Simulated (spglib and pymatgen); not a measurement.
**Hf3Nb2Ga3 in P6₃/mcm**

Space group P6₃/mcm (No. 193); a = 7.8943 Å, b = 7.8943 Å, c = 5.4501 Å, α = 90.00°, β = 90.00°, γ = 120.00°

| atom | site | symmetry | x | y | z |
|---|---|---|---|---|---|
| Hf | 6g | m2m | 0.2466 | 0.2466 | 0.7500 |
| Nb | 4d | 3.2 | 0.3333 | 0.6667 | 0.0000 |
| Ga | 6g | m2m | 0.3954 | 0.3954 | 0.2500 |

In the conventional cell, repeated periodically, the Nb atom at (0.3333, 0.6667, 0.0000) of the first cell is removed; no atom relaxes.

**Question.** Which space group has the crystal after this change?

**Answer.** Trigonal, point group 32 (order 6, from 24), Pearson symbol hP15. Sites in one of the equivalent settings:

Space group P312 (No. 149); a = 7.8943 Å, b = 7.8943 Å, c = 5.4501 Å, α = 90.00°, β = 90.00°, γ = 120.00°

```csv
atom,site,symmetry,x,y,z
Hf,6l,1,0.2466,0.2466,0.7500
Nb,1e,3.2,0.6667,0.3333,0.0000
Nb,1d,3.2,0.3333,0.6667,0.5000
Nb,1f,3.2,0.6667,0.3333,0.5000
Ga,6l,1,0.3954,0.3954,0.2500
```

The structure is the DFT-relaxed one (GGA, GGA+U or r2SCAN) of Materials Project entry mp-30644. Analysis: spglib and pymatgen, 0.01 Å.
